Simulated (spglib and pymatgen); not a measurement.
Space group R-3m, hexagonal axes (No. 166); a = b = 9.519 Å, c = 7.391 Å, α = β = 90.00°, γ = 120.00°

| atom | site | symmetry | x | y | z |
|---|---|---|---|---|---|
| Gd | 3a | -3m | 0.0000 | 0.0000 | 0.0000 |
| Ni | 18g | .2 | 0.3688 | 0.3688 | 0.5000 |
| Ni | 18h | .m | 0.0884 | 0.1769 | 0.3646 |
| B | 18h | .m | 0.1890 | 0.3780 | 0.0449 |

Task: What layers does a cut along (012) meet, and what is the surface unit cell?

Result: Surface mesh 6.022 Å × 9.519 Å, angle 90.0°, area 57.33 Å². The stacking repeats (up to a lateral shift) every 3.372 Å. Layers (atoms within 0.1 Å grouped), per mesh:

```
layer  height (Å)   atoms  gap to next (Å)
-----  ----------  ------  ---------------
1            0.02     Ni4             0.35
2            0.37       B             0.22
3            0.58       B             0.35
4            0.93     Ni4             0.90
5            1.83   B2 Ni             0.33
6            2.16  Ni2 Gd             0.33
7            2.49   Ni B2             0.90
```

Coordinates from mp-1106171 of the Materials Project (computed, not measured). Worked out with spglib and pymatgen to 0.01 Å.
